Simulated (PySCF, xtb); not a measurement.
2,3-dichlorobuta-1,3-diene (C₄H₄Cl₂), SMILES ClC(=C)C(=C)Cl. One conformer was computed; it need not be the lowest.

Harmonic wavenumbers (cm⁻¹) from xtb with GFN2-xTB at its own minimum, in rising order: 33, 225, 284, 306, 375, 386, 560, 645, 655, 691, 713, 876, 882, 884, 1038, 1167, 1358, 1379, 1638, 1648, 3124, 3125, 3158, 3159.

Problem. What does PBE-D3(BJ)/def2-SVP run with PySCF give at its own minimum? (Estimate from the structure and the level; the computed values follow.)

Solution. 65, 248, 303, 328, 396, 413, 590, 643, 649, 703, 727, 856, 859, 862, 1031, 1195, 1322, 1349, 1598, 1640, 3110, 3110, 3221, 3222. Paired by order, the mean absolute difference is 24 cm⁻¹ and the zero-point energies are 40.5 and 40.7 kcal/mol.
